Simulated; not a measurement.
# The perfect armchair germanene nanoribbon (N = 5, F edges)

What gap, if any, does the armchair germanene nanoribbon (N = 5, F edges) have, and how does it change with the functional and under strain?

Method: DFT PBE, plane waves, PAW; relaxation of a wire's period, in the first sound run; inputs show where later runs differ.

### 1. The structure

The cell holds 14 atoms: 10 Ge and 4 F. Its edges and angles: a = 18.241 Å, b = 7.670 Å, c = 7.080 Å, α = 90.0°, β = 90.0°, γ = 90.0°. Vacuum lies along a and b. The structure's axis is c.

### 2. Relaxing the period

Band widths follow the bond lengths, so the wire is relaxed first. The atoms and the third cell vector are free; the box across stays fixed as vacuum. A Fermi-Dirac smearing is set since the result may be a metal. The pressure printed is a third of the stress's trace over the whole box, vacuum included; only the stress along the axis is relaxed.

Contents of input.yaml:

```yaml
crystal:
  lattice:
    - [18.241, 0.0, 0.0]
    - [0.0, 7.67, 0.0]
    - [0.0, 0.0, 7.08]
  atoms:
    - { symbol: Ge, position: [0.275909488, 0.543676662, 0.0] }
    - { symbol: Ge, position: [0.500000267, 0.543676662, 0.0] }
    - { symbol: Ge, position: [0.724091046, 0.543676662, 0.0] }
    - { symbol: Ge, position: [0.275909488, 0.456323338, 0.333333333] }
    - { symbol: Ge, position: [0.500000267, 0.456323338, 0.333333333] }
    - { symbol: Ge, position: [0.724091046, 0.456323338, 0.333333333] }
    - { symbol: F, position: [0.191875445, 0.456323338, 0.458333333] }
    - { symbol: F, position: [0.808125089, 0.456323338, 0.458333333] }
    - { symbol: Ge, position: [0.387954877, 0.543676662, 0.5] }
    - { symbol: Ge, position: [0.612045657, 0.543676662, 0.5] }
    - { symbol: Ge, position: [0.387954877, 0.456323338, 0.833333333] }
    - { symbol: Ge, position: [0.612045657, 0.456323338, 0.833333333] }
    - { symbol: F, position: [0.191875445, 0.543676662, 0.875] }
    - { symbol: F, position: [0.808125089, 0.543676662, 0.875] }
kpoints:
  mp_grid: { grid: [1, 1, 12] }
scf:
  occupations: { method: fermi_dirac, width: 0.05 }
hamiltonian:
  xc: pbe
relax:
  cell: { fix: [a, b, alpha, beta, gamma] }
  max_steps: 60
```

Command:

```sh
$ dft run input.yaml --threads 8 --pin off --max-ram 16384MiB --backend cpu --events-out ev --progress --plain --runs-dir out
```

Numbers of over 12 decimals in the logs are rounded to 6 here.

Log:

```text
Engine: dft, x86_64-unknown-linux-gnu
Pseudopotentials: kind: paw
Pseudopotential: Ge, paw, valence charge 14, recommended cutoff 420 eV (normal), Ge.paw
Pseudopotential: F, paw, valence charge 7, recommended cutoff 420 eV (normal), F.paw
Functional definition: PBE
  parameter kappa = 0.804
  parameter beta = 0.066725
  exchange = pbe_x(kappa = kappa, mu = beta*pi^2/3)
  correlation = pbe_c(beta = beta)
Crystal: 14 atoms, lattice volume = 990.552 Å³
Basis set: ecut = 420 eV, 19391 PW (Γ), exchange–correlation on 250×108×96 points (8 copies of the dense FFT grid, shifted against one another)
Bands: 101, of which v1, the nominal top of the filled ones, is band 84 counted from 1 (83 counted from 0)
Symmetry: 4 space group operations
Space group: P2/m (ITA 10), of the structure as read, at distance tolerance 1.0e-4 Å
k-points: 7 of 12
Non-local potential: Ge, projectors of the file, l = 0: 2, l = 1: 2, l = 2: 3, l = 3: 1
Non-local potential: F, projectors of the file, l = 0: 2, l = 1: 2, l = 2: 1
PAW form: soft (Blöchl's): semilocal exchange-correlation on the pseudo side does not see the compensation charge
PAW one-centre angular grid: Ge, 590 points (default); XC on 64 Gauss nodes
PAW one-centre angular grid: F, 110 points (default); XC on 64 Gauss nodes
Initial density: superposition of atomic densities (neutral atoms: chi_scale 0, normalization atom), corrected by the library's trained network
Initial wavefunctions: pseudopotential atomic-orbital guess
Functional: x = pbe(κ = 0.804, μ = 0.219515), c = pbe(β = 0.066725)
SCF iter   1: F=—  HF=-46177.395828 eV  |F-HF|=—  |Δ(HF+E_count)|=         —  Δρ=2.34e-3  dr2=7.62e-2  ethr=1.77e-3  ⟨swp⟩=6.6  Hψ=2688  notcnv=0  defer=14
preconditioner: auto → LDOS  [insulator: Δε(μ)=0.239 eV  Ē_g=7.854 eV  σ=0.050 eV  W_gap=0.53  n_scr=146 (ndim 8)  ℏωp=9.1 eV  f_vac=0.631  D(μ)=2.32/eV (n_scr^D=2)  ε∞_Penn≈2.4  β→1.0]
SCF iter   2: F=—  HF=-46177.405485 eV  |F-HF|=—  |Δ(HF+E_count)|=   9.66e-3  Δρ=1.33e-3  dr2=3.64e-2  ethr=4.54e-5  ⟨swp⟩=3.0  Hψ=1551  notcnv=0  defer=42
SCF iter   3: F=—  HF=-46177.395595 eV  |F-HF|=—  |Δ(HF+E_count)|=   9.89e-3  Δρ=2.51e-4  dr2=2.89e-3  ethr=2.17e-5  ⟨swp⟩=2.3  Hψ=1285  notcnv=0  defer=42
SCF iter   4: F=—  HF=-46177.395477 eV  |F-HF|=—  |Δ(HF+E_count)|=   1.18e-4  Δρ=9.38e-5  dr2=2.58e-4  ethr=1.72e-6  ⟨swp⟩=2.0  Hψ=843  notcnv=0  defer=42
SCF iter   5: F=—  HF=-46177.395492 eV  |F-HF|=—  |Δ(HF+E_count)|=   1.46e-5  Δρ=2.30e-5  dr2=7.47e-6  ethr=1.54e-7  ⟨swp⟩=2.0  Hψ=856  notcnv=0  defer=42
SCF iter   6: F=—  HF=-46177.395525 eV  |F-HF|=—  |Δ(HF+E_count)|=   3.24e-5  Δρ=9.62e-6  dr2=1.12e-6  ethr=4.45e-9  ⟨swp⟩=2.0  Hψ=1161  notcnv=0  defer=42
SCF iter   7: F=-46177.395525 eV  HF=-46177.395525 eV  |F-HF|=3.45e-7  |Δ(HF+E_count)|=   3.53e-7  Δρ=2.51e-6  dr2=5.77e-8  ethr=5.95e-11  ⟨swp⟩=3.0  Hψ=3008  notcnv=0
SCF 1 converged in 7 iterations: F = -46177.395525 eV  dr2 = 5.77e-8
  greatest PAW one-centre occupation: 0.999 electrons in one spin orbital (limit 2), on the Ge atom at site 3 (counted from 0), in its partial waves of l = 2
relax step   1: F+E_penalty+E_count = -46177.39552521 eV  Δ(F+E_penalty+E_count) = +0.000e0 eV  max|allowed force component| = 8.770e-1 eV/Å  Δτ_max = 0.0000 Å  P = -0.152 GPa  Ω = 990.552 Å³  fix = [a, b, alpha, beta, gamma]  reactions: a -0.831, b +0.524 GPa; alpha -0.087 GPa/rad  (7 SCF iters, dr2 threshold 1.00e-7 eV, accepted)
Crystal: 14 atoms, lattice volume = 983.807 Å³
Basis set: ecut = 420 eV, 19235 PW (Γ), exchange–correlation on 250×108×96 points (8 copies of the dense FFT grid, shifted against one another)
Initial density: handed on by an earlier stage of this run
Initial wavefunctions: those handed on with the density
iter 1 solved again at ethr=2.84e-4 eV; its pass at ethr=3.10e-3 eV (dr2=4.77e-1 eV) is discarded
SCF iter   1: F=—  HF=-46178.033981 eV  |F-HF|=—  |Δ(HF+E_count)|=         —  Δρ=9.22e-3  dr2=4.92e-1  ethr=2.84e-4  ⟨swp⟩=3.4  Hψ=3068  notcnv=0
preconditioner: auto → LDOS  [metal: Δε(μ)=0.026 eV  Ē_g=7.862 eV  σ=0.050 eV  W_gap=0.13  n_scr=146 (ndim 8)  ℏωp=9.2 eV  f_vac=0.628  D(μ)=1.74/eV (n_scr^D=2)  β→1.0]
SCF iter   2: F=—  HF=-46178.024553 eV  |F-HF|=—  |Δ(HF+E_count)|=   9.43e-3  Δρ=6.96e-3  dr2=4.51e-1  ethr=2.84e-4  ⟨swp⟩=4.3  Hψ=1323  notcnv=0  defer=2
SCF iter   3: F=—  HF=-46177.947532 eV  |F-HF|=—  |Δ(HF+E_count)|=   7.70e-2  Δρ=3.41e-3  dr2=1.11e-1  ethr=2.68e-4  ⟨swp⟩=3.0  Hψ=1165  notcnv=0  defer=49
SCF iter   4: F=—  HF=-46177.927363 eV  |F-HF|=—  |Δ(HF+E_count)|=   2.02e-2  Δρ=7.59e-4  dr2=4.47e-3  ethr=6.61e-5  ⟨swp⟩=2.3  Hψ=915  notcnv=0  defer=52
SCF iter   5: F=—  HF=-46177.926632 eV  |F-HF|=—  |Δ(HF+E_count)|=   7.31e-4  Δρ=1.31e-4  dr2=7.89e-4  ethr=2.66e-6  ⟨swp⟩=2.0  Hψ=894  notcnv=0  defer=52
SCF iter   6: F=—  HF=-46177.926200 eV  |F-HF|=—  |Δ(HF+E_count)|=   4.33e-4  Δρ=4.39e-5  dr2=1.06e-5  ethr=4.70e-7  ⟨swp⟩=2.0  Hψ=809  notcnv=0  defer=52
SCF iter   7: F=-46177.926213 eV  HF=-46177.926213 eV  |F-HF|=1.81e-8  |Δ(HF+E_count)|=   1.37e-5  Δρ=1.29e-5  dr2=1.32e-6  ethr=8.33e-10  ⟨swp⟩=5.0  Hψ=2522  notcnv=0
SCF 2 converged in 7 iterations: F = -46177.926213 eV  dr2 = 1.32e-6
relax step   2: F+E_penalty+E_count = -46177.92621346 eV  Δ(F+E_penalty+E_count) = -5.307e-1 eV  max|allowed force component| = 5.241e-1 eV/Å  Δτ_max = 0.1949 Å  P = -0.324 GPa  Ω = 983.807 Å³  energy of the carried Pulay correction = +2.378e-3 eV  fix = [a, b, alpha, beta, gamma]  reactions: a -1.010, b +0.164 GPa; alpha -0.003 GPa/rad  (7 SCF iters, dr2 threshold 1.40e-6 eV, accepted)
Crystal: 14 atoms, lattice volume = 987.867 Å³
Basis set: ecut = 420 eV, 19343 PW (Γ), exchange–correlation on 250×108×96 points (8 copies of the dense FFT grid, shifted against one another)
iter 1 solved again at ethr=7.33e-5 eV; its pass at ethr=3.10e-3 eV (dr2=1.23e-1 eV) is discarded
SCF iter   1: F=—  HF=-46178.014302 eV  |F-HF|=—  |Δ(HF+E_count)|=         —  Δρ=6.38e-3  dr2=1.24e-1  ethr=7.33e-5  ⟨swp⟩=2.9  Hψ=2691  notcnv=0
preconditioner: auto → LDOS  [metal: Δε(μ)=0.022 eV  Ē_g=20.406 eV  σ=0.050 eV  W_gap=0.11  n_scr=146 (ndim 8)  ℏωp=15.3 eV  f_vac=0.635  D(μ)=1.75/eV (n_scr^D=2)  β→1.0]
SCF iter   2: F=—  HF=-46178.004588 eV  |F-HF|=—  |Δ(HF+E_count)|=   9.71e-3  Δρ=2.01e-3  dr2=3.24e-2  ethr=7.33e-5  ⟨swp⟩=3.6  Hψ=1242  notcnv=0  defer=2
SCF iter   3: F=—  HF=-46177.992413 eV  |F-HF|=—  |Δ(HF+E_count)|=   1.22e-2  Δρ=8.57e-4  dr2=4.58e-3  ethr=1.93e-5  ⟨swp⟩=2.0  Hψ=1365  notcnv=0  defer=7
[...]
relax step   6: F+E_penalty+E_count = -46178.02278640 eV  Δ(F+E_penalty+E_count) = -1.239e-2 eV  max|allowed force component| = 2.143e-2 eV/Å  Δτ_max = 0.0943 Å  P = +0.078 GPa  Ω = 995.682 Å³  energy of the carried Pulay correction = -1.798e-3 eV  fix = [a, b, alpha, beta, gamma]  reactions: a -0.006, b +0.254 GPa; alpha -0.019 GPa/rad  (11 SCF iters, accepted)
relax step   7: F+E_penalty+E_count = -46178.02716357 eV  Δ(F+E_penalty+E_count) = -4.377e-3 eV  max|allowed force component| = 5.746e-2 eV/Å  Δτ_max = 0.1000 Å  P = +0.103 GPa  Ω = 992.618 Å³  energy of the carried Pulay correction = -7.253e-4 eV  fix = [a, b, alpha, beta, gamma]  reactions: a +0.037, b +0.239 GPa; alpha -0.011 GPa/rad  (8 SCF iters, dr2 threshold 2.87e-8 eV, accepted)
relax step   8: F+E_penalty+E_count = -46178.02781209 eV  Δ(F+E_penalty+E_count) = -6.485e-4 eV  max|allowed force component| = 6.313e-2 eV/Å  Δτ_max = 0.0886 Å  P = +0.046 GPa  Ω = 995.086 Å³  energy of the carried Pulay correction = -1.590e-3 eV  fix = [a, b, alpha, beta, gamma]  reactions: a -0.054, b +0.269 GPa; alpha -0.012 GPa/rad  (7 SCF iters, dr2 threshold 2.06e-7 eV, accepted)
relax step   9: F+E_penalty+E_count = -46178.03000109 eV  Δ(F+E_penalty+E_count) = -2.189e-3 eV  max|allowed force component| = 8.774e-3 eV/Å  Δτ_max = 0.0411 Å  P = +0.078 GPa  Ω = 993.873 Å³  energy of the carried Pulay correction = -1.165e-3 eV  fix = [a, b, alpha, beta, gamma]  reactions: a +0.006, b +0.255 GPa; alpha -0.011 GPa/rad  (7 SCF iters, dr2 threshold 2.49e-7 eV, accepted)
relax step  10: F+E_penalty+E_count = -46178.03051163 eV  Δ(F+E_penalty+E_count) = -5.105e-4 eV  max|allowed force component| = 7.370e-3 eV/Å  Δτ_max = 0.0118 Å  P = +0.082 GPa  Ω = 992.968 Å³  energy of the carried Pulay correction = -8.480e-4 eV  fix = [a, b, alpha, beta, gamma]  reactions: a +0.005, b +0.257 GPa; alpha -0.010 GPa/rad  (9 SCF iters, accepted)
relax step  11: F+E_penalty+E_count = -46178.03090797 eV  Δ(F+E_penalty+E_count) = -3.963e-4 eV  max|allowed force component| = 3.273e-3 eV/Å  Δτ_max = 0.0136 Å  P = +0.087 GPa  Ω = 992.094 Å³  energy of the carried Pulay correction = -5.414e-4 eV  fix = [a, b, alpha, beta, gamma]  reactions: a +0.006, b +0.259 GPa; alpha -0.008 GPa/rad  (9 SCF iters, accepted)
Initial wavefunctions: pseudopotential atomic-orbital guess (no wavefunctions were taken with the density)
iter 1 solved again at ethr=1.00e-7 eV; its pass at ethr=3.10e-3 eV (dr2=1.68e-4 eV) is discarded
SCF iter   1: F=—  HF=-46178.023668 eV  |F-HF|=—  |Δ(HF+E_count)|=         —  Δρ=9.18e-5  dr2=1.93e-6  ethr=1.00e-7  ⟨swp⟩=4.0  Hψ=5017  notcnv=0
preconditioner: auto → LDOS  [metal: Δε(μ)=0.087 eV  Ē_g=20.411 eV  σ=0.050 eV  W_gap=0.41  n_scr=146 (ndim 8)  ℏωp=15.3 eV  f_vac=0.637  D(μ)=1.47/eV (n_scr^D=2)  β→1.0]
SCF iter   2: F=—  HF=-46178.031437 eV  |F-HF|=—  |Δ(HF+E_count)|=   7.77e-3  Δρ=1.20e-5  dr2=1.00e-6  ethr=1.15e-9  ⟨swp⟩=3.0  Hψ=1341  notcnv=0
SCF iter   3: F=—  HF=-46178.031417 eV  |F-HF|=—  |Δ(HF+E_count)|=   1.95e-5  Δρ=1.06e-5  dr2=7.31e-7  ethr=5.98e-10  ⟨swp⟩=2.0  Hψ=1296  notcnv=0
SCF iter   4: F=—  HF=-46178.031434 eV  |F-HF|=—  |Δ(HF+E_count)|=   1.65e-5  Δρ=3.75e-6  dr2=8.37e-8  ethr=4.35e-10  ⟨swp⟩=2.0  Hψ=853  notcnv=0
SCF iter   5: F=—  HF=-46178.031436 eV  |F-HF|=—  |Δ(HF+E_count)|=   2.46e-6  Δρ=9.22e-7  dr2=1.06e-8  ethr=4.98e-11  ⟨swp⟩=2.0  Hψ=946  notcnv=0
SCF iter   6: F=—  HF=-46178.031436 eV  |F-HF|=—  |Δ(HF+E_count)|=   2.89e-7  Δρ=1.90e-7  dr2=4.09e-10  ethr=6.33e-12  ⟨swp⟩=2.0  Hψ=876  notcnv=0
SCF iter   7: F=-46178.031436 eV  HF=-46178.031436 eV  |F-HF|=2.18e-11  |Δ(HF+E_count)|=   1.27e-8  Δρ=4.81e-8  dr2=1.31e-11  ethr=1.00e-12  ⟨swp⟩=4.7  Hψ=2126  notcnv=0
SCF 12 converged in 7 iterations: F = -46178.031436 eV  dr2 = 1.31e-11
relax step  12: F+E_penalty+E_count = -46178.03143641 eV  Δ(F+E_penalty+E_count) = -5.284e-4 eV  max|allowed force component| = 3.275e-3 eV/Å  Δτ_max = 0.0000 Å  P = +0.088 GPa  Ω = 992.094 Å³  fix = [a, b, alpha, beta, gamma]  reactions: a -0.000, b +0.264 GPa; alpha -0.008 GPa/rad  stress off target by 8.84e-4 GPa on what of the cell is left free  SCF on the basis re-selected at this cell (its energy is not comparable with the rows above)  (7 SCF iters)
basis re-selected at this cell: Δ(F+E_penalty+E_count) = -5.284e-4 eV, ΔP = +0.001 GPa vs the last step (what re-selecting the basis moved, of the pressure what is left beyond the Pulay correction that the steps carried, after the strain that the cell walked since its last selection, with what the two solves' SCF thresholds leave and, on support functions, any second-order correction that the steps lacked; it is no m [...]
SCF converged after 7 iterations
Free energy (F): -46178.031436 eV
Harris-Foulkes:  -46178.031436 eV  (|F-HF|=2.18e-11)
Internal energy: -46178.020087 eV  (E = F + TS)
E sigma→0 (E₀):  -46178.025761 eV
Entropy (-TS):   -0.011350 eV (-0.811 meV/atom)
Fermi energy:    -1.843439 eV
--- Per-component energies (eV) ---
  E_band       = -3237.029730
  E_kinetic    = 1918.689826
  E_local      = -63324.958693  (includes V_loc(G=0)·N_el)
  E_nonlocal   = 4464.095130
  E_hartree    = 29051.837993
  E_xc         = -1062.713309
  E_vxc        = -1037.413308  (∫ρ·V_xc dr)
  E_paw        = -20983.020672  (= ΣΔE_a)
  E_vpaw       = -3361.129647  (= ΣTr[D̂ρ^β])
  E_aug_tail   = 0.011310  (compensation charges beyond the density's cutoff)
  E_ewald      = 3758.038328
  E_smearing   = -0.011350  (= −TS)
  E_closure    = -0.000000  (closes the sum)
  Σ components = -46178.031436   (vs F -46178.031436, Δ=0.00e0)
--- Forces (eV/Å), atoms counted from 1 ---
  atom   1  Ge    -0.00232555     0.00010591    -0.00327450
  atom   2  Ge    -0.00000000    -0.00188604     0.00055072
  atom   3  Ge     0.00232555     0.00010591    -0.00327450
  atom   4  Ge    -0.00232555    -0.00010591     0.00327450
  atom   5  Ge     0.00000000     0.00188604    -0.00055072
  atom   6  Ge     0.00232555    -0.00010591     0.00327450
  atom   7  F      0.00225407    -0.00028472    -0.00171513
  atom   8  F     -0.00225407    -0.00028472    -0.00171513
  atom   9  Ge     0.00052788    -0.00109730     0.00177891
  atom  10  Ge    -0.00052788    -0.00109730     0.00177891
  atom  11  Ge     0.00052788     0.00109730    -0.00177891
  atom  12  Ge    -0.00052788     0.00109730    -0.00177891
  atom  13  F      0.00225407     0.00028472     0.00171513
  atom  14  F     -0.00225407     0.00028472     0.00171513
  max |Σ_I F_I| component: 4.34e-19 eV/Å
--- Stress (GPa, compression-positive) ---
       -0.000130       0.000000       0.000000
        0.000000       0.264487       0.007911
        0.000000       0.007911      -0.000884
  P = ⅓ Tr σ = 0.0878 GPa (0.878 kbar)
--- Relaxed structure (11 steps of the walk, 10 accepted, 1 SCFs on fresh bases) ---
  F+E_penalty+E_count = -46178.03143641 eV   max|allowed force component| = 3.275e-3 eV/Å   (the final SCF, on the basis selected at the relaxed cell)
  cell:  # Å, volume = 992.0938 Å³
    - [18.241, 0, 0]
    - [0, 7.67, 0]
    - [0, 0, 7.091020]
  atoms:
    - { symbol: Ge, position: [0.285869, 0.577997, 0.012538] }
    - { symbol: Ge, position: [0.500000267, 0.539330, -0.000672084] }
    - { symbol: Ge, position: [0.714131, 0.577997, 0.012538] }
    - { symbol: Ge, position: [0.285869, 0.422003, 0.320795] }
    - { symbol: Ge, position: [0.500000267, 0.460670, 0.334005] }
    - { symbol: Ge, position: [0.714131, 0.422003, 0.320795] }
    - { symbol: F, position: [0.203498, 0.445149, 0.450122] }
    - { symbol: F, position: [0.796503, 0.445149, 0.450122] }
    - { symbol: Ge, position: [0.389506, 0.546033, 0.501942] }
    - { symbol: Ge, position: [0.610494, 0.546033, 0.501942] }
    - { symbol: Ge, position: [0.389506, 0.453967, 0.831391] }
    - { symbol: Ge, position: [0.610494, 0.453967, 0.831391] }
    - { symbol: F, position: [0.203498, 0.554851, 0.883211] }
    - { symbol: F, position: [0.796503, 0.554851, 0.883211] }
```

It took 33 s on 8 threads of Intel Xeon 6975P-C (Granite Rapids), shared host; peak memory 3.2 GiB.

Relaxation path:

| step | energy less that of the first step (eV) | largest force component (eV/Å) | pressure (GPa) | volume (Å³) |
| --- | --- | --- | --- | --- |
| 1 | 0.0000 | 0.8770 | -0.15 | 990.55 |
| 2 | -0.5307 | 0.5241 | -0.32 | 983.81 |
| 3 | -0.5957 | 0.1332 | 0.01 | 987.87 |
| 4 | -0.6149 | 0.0639 | 0.13 | 990.75 |
| 5 | -0.5552 | 0.1538 | 0.08 | 1010.58 |
| 6 | -0.6273 | 0.0214 | 0.08 | 995.68 |
| 7 | -0.6316 | 0.0575 | 0.10 | 992.62 |
| 8 | -0.6323 | 0.0631 | 0.05 | 995.09 |
| 9 | -0.6345 | 0.0088 | 0.08 | 993.87 |
| 10 | -0.6350 | 0.0074 | 0.08 | 992.97 |
| 11 | -0.6354 | 0.0033 | 0.09 | 992.09 |
| 12* | -0.6359 | 0.0033 | 0.09 | 992.09 |

Relaxation steps marked * repeat the geometry before them on a plane-wave basis chosen anew for their cell, so energy and pressure can jump there. Relaxation step 5 was tried and not accepted.

The run keeps the 4 symmetry operations that it works with, so distortions that break them were not tested.

```csv
cell as run,before,after,change
c (Å),7.080,7.091,+0.2 %
```

The atoms that moved most (Å, along periodic axes as changes of fractional coordinates times the final cell, across vacuum about the mean position):

| atom | dx | dy | dz | length |
| --- | --- | --- | --- | --- |
| Ge1 | 0.182 | 0.263 | 0.089 | 0.332 |
| Ge4 | 0.182 | -0.263 | -0.089 | 0.332 |
| Ge3 | -0.182 | 0.263 | 0.089 | 0.332 |
| Ge6 | -0.182 | -0.263 | -0.089 | 0.332 |
| F8 | -0.212 | -0.086 | -0.058 | 0.236 |
| F14 | -0.212 | 0.086 | 0.058 | 0.236 |
| F7 | 0.212 | -0.086 | -0.058 | 0.236 |
| F13 | 0.212 | 0.086 | 0.058 | 0.236 |

Numbers from this step:

| Quantity | Value |
| --- | --- |
| energy at zero smearing | -46178.0258 eV |
| cell length along the wire | 7.091 Å |

The cell's length comes to 7.091 Å with spin left out.

(Continued in part 2 of 4.)

[Logs are printed without paths, hosts, clocks, repeated set-up lines and the standing remarks that a program may print on its own settings, such as how far it seeks lower states.]

[Hosts, paths, dates, database ids (printed as entryN), source tags and the programs' standing remarks are cut or masked in the printed files.]
